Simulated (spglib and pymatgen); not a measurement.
This cell was written in a non-standard basis with a shifted origin.

```
YGa3NiGe
1.0
    2.10372     2.10372   -12.05824
   -4.20745     4.20745     0.00000
   -2.10372     2.10372    12.05824
Ga Ge Ni Y
6 2 2 2
Direct
  0.50400   0.68334   0.38927
  0.50400   0.86644   0.02307
  0.50400   0.47524   0.80547
  0.50400   0.36644   0.02307
  0.50400   0.18334   0.38927
  0.50400   0.97524   0.80547
  0.00400   0.54594   0.16407
  0.00400   0.27324   0.70947
  0.00400   0.64004   0.97587
  0.00400   0.92154   0.41287
  0.00400   0.07554   0.10487
  0.00400   0.77864   0.69867
```

Reduce this cell to its standard setting and name the space group.

Tetragonal, point group 4mm, Pearson symbol tI24; the primitive cell holds 12 atoms. Sites, in one of the equivalent choices of origin:

Space group I4mm (No. 107); a = b = 4.207 Å, c = 24.116 Å, α = β = γ = 90.00°

```tsv
atom	site	symmetry	x	y	z
Y	2a	4mm	0.0000	0.0000	0.8468
Y	2a	4mm	0.0000	0.0000	0.1437
Ga	4b	2mm.	0.0000	0.5000	0.2390
Ga	4b	2mm.	0.0000	0.5000	0.4471
Ga	4b	2mm.	0.0000	0.5000	0.0559
Ni	2a	4mm	0.0000	0.0000	0.0008
Ni	2a	4mm	0.0000	0.0000	0.2823
Ge	2a	4mm	0.0000	0.0000	0.6491
Ge	2a	4mm	0.0000	0.0000	0.3764
```

Structure: Materials Project mp-1216105, relaxed with DFT. Worked out with spglib and pymatgen to 0.01 Å.
